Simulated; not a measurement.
Energy from pressure between two volumes: CaF₂ (I4mm, 3 atoms in the cell)

```
CaF2
1.0
    0.00000     2.74365     2.74365
    2.74365     0.00000     2.74365
    2.74365     2.74365     0.00000
Ca F
1 2
Direct
  0.00911   0.00911   0.99089
  0.25000   0.25000   0.25000
  0.75000   0.75000   0.75000
```

Method: PBE (plane waves, PAW).

Settings: basis.ecutwfc = 74.2 Ry; kpoints.mp_grid.grid = 8 8 8; hamiltonian.xc = pbe; hamiltonian.pseudopotentials = {kind: paw} (the program's default PAW files); scf.occupations.method = fermi_dirac; scf.occupations.width = 0.0015 Ry. This cutoff ends a ladder whose last two steps agree within 1 meV/atom.

The second cell is the first with its lattice scaled by 0.98, at the same fractional positions.

The starting cell has typed, rounded lattice constants, without a prior relaxation at this level. Its lattice was rescaled by up to half a per cent. One atom was moved a little off its site on purpose. The program's pressure includes its estimate of the finite-basis (Pulay) stress.

| cell | volume (Å³/atom) | pressure (GPa) | F less the first cell's (meV/atom) |
|---|---|---|---|
| first | 13.7688 | 1.11 | 0.00 |
| second | 12.9590 | 6.82 | ? |

**Question.** Estimate the energy of the second cell from the pressures, and the bulk modulus between the two volumes.

**Answer.** With P = −dF/dV, the trapezoid gives ΔF ≈ −(P₁ + P₂)/2 · ΔV = −(3.965 GPa) · (-0.8098 Å³) = 20.04 meV/atom (1 eV/Å³ = 160.22 GPa). The modulus at fixed fractional positions is B = −ΔP/Δln V = 94 GPa, a mean over the interval; zero pressure lies outside it, so this is not the modulus at equilibrium. P(V) is curved, so the trapezoid lies high by about |ΔV|³·B·(1 + B′)/(12·V̄²) = 0.73 meV/atom for an assumed B′ = 4, which leaves 19.31 meV/atom. The runs gave 19.28 meV/atom, a miss of 0.03 meV/atom. Cases were kept where this miss is small, so the page shows the method and is no test of it.

Left out of this page: 15 runs of the series outside the window shown, repeating another row's setting, or not comparable.

Keys are those of the program.
